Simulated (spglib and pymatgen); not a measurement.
# Er(Al$_{5}$Ru)$_{2}$ structure problem

Er(Al5Ru)2: orthorhombic, a = 9.0086 Å, b = 10.1778 Å, c = 9.0564 Å, α = 90.00°, β = 90.00°, γ = 90.00°.

Question: Give the spacings of the planes (-1 3 -1) and (-2 1 1) and the angle between them.

Answer: d(-1 3 -1) = 2.996 Å, d(-2 1 1) = 3.749 Å, angle between normals 62.3°; both lie in the zone [435].

Question: Compute d for (1 3 -1) and (1 2 -2) and their interplanar angle.

Answer: d(1 3 -1) = 2.996 Å, d(1 2 -2) = 3.167 Å, angle between normals 26.1°; both lie in the zone [-4 1 -1].

Question: Give the spacings of the planes (0 -1 2) and (3 -1 1) and the angle between them.

Answer: d(0 -1 2) = 4.137 Å, d(3 -1 1) = 2.745 Å, angle between normals 67.3°; both lie in the zone [163].

Coordinates from mp-1212826 of the Materials Project (computed, not measured). Analysis: spglib and pymatgen, 0.01 Å.
